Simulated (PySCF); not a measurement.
Gas-phase reaction: 2 SnS + 2 O2 = Sn2O2 + 2 SO

Energies from PySCF, thermal terms from the rigid-rotor harmonic-oscillator model, ideal gas at 1 bar. † marks an energy on the PBE0/def2-TZVP geometry and frequencies. MP2 freezes the core. Open shells (unrestricted): O2 (multiplicity 3), SO (multiplicity 3); the rest are closed-shell singlets. B3LYP is the form with VWN-RPA correlation. Sn: scalar-relativistic def2 core potential, no spin-orbit coupling. Sn2O2: computed as isolated molecules; such fragments, hydroxides, amides, oligomers or adducts are transient or little studied in the gas. MP2 isn't extrapolated to the basis-set limit.

B3LYP/def2-TZVP† gives ΔH°(298 K) = -418 kJ.

Task: What do HF/def2-TZVP†, MP2/def2-SVP†, ωB97X-V/def2-TZVP† give?

Result: HF/def2-TZVP†: -379 kJ; MP2/def2-SVP†: -347 kJ; ωB97X-V/def2-TZVP†: -443 kJ. For scale, ΔH°(298 K) is -418 kJ at this level, -452 kJ at ωB97M-V/def2-TZVP†, and runs from -711 to -282 kJ over the 18 levels computed.
